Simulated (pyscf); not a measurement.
PySCF, gas phase, ωB97X-D3(BJ)/def2-SVP geometries.

Q: PBE/def2-TZVP puts the barrier of `[CH3][Si]([CH3])([CH3])[CH3]` + `[ClH]` → `[CH3][Si]([CH3])([CH3])[Cl]` + `[CH4]` (four-centre exchange; singlet surface; C–Si, Cl–H broken, Cl–Si, C–H formed) at 133.5 kJ/mol and the reaction energy at -122.3 kJ/mol, from the separated reactants. What do PBE0-D3(BJ)/def2-TZVP, M06-2X/def2-TZVP, ωB97M-D3(BJ)/def2-TZVP give on the same structures?

A: PBE0-D3(BJ): ΔE‡ = 133.9 kJ/mol, ΔE = -123.2 kJ/mol; M06-2X: ΔE‡ = 142.0 kJ/mol, ΔE = -127.2 kJ/mol; ωB97M-D3(BJ): ΔE‡ = 144.4 kJ/mol, ΔE = -122.8 kJ/mol. PBE's barrier matches one of them and lies within 10.9 kJ/mol of the others. Its reaction energy matches one of them and lies within 4.9 kJ/mol of the others. One saddle was located; it need not be the lowest between these sides.
